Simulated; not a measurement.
The gradient vanishes at this geometry of C2B3.

```xyz
5

C      0.9414    -0.0002    -0.0606
B     -0.5107     0.9586    -0.0007
B     -0.5113    -0.9583    -0.0013
B      0.0132    -0.0005     1.2026
C      0.0675     0.0004    -1.1400
```
Charge 0, spin multiplicity 2.

Question: Is this stationary point a minimum or a saddle point for PBE0-D3(BJ)/def2-TZVP, unrestricted? Give the evidence from the Hessian.

Answer: Minimum. Modes (cm⁻¹): 438, 508, 573, 608, 624, 786, 822, 1038, 1257. The finite-difference Hessian keeps the D3 coordination weights fixed. Another start of this set ends 266.1 kJ/mol lower at this level (planar, 7 bonds (1 B with 2 neighbours, 1 B with 3 neighbours, 1 B with 4 neighbours, 1 C with 2 neighbours, 1 C with 3 neighbours); Cs). <S²> is 1.92 against 0.75 for a pure state, so the energy is that of a mixture of spin states. The multiplicity was held at 2; other spin states were not compared, and one may lie lower.
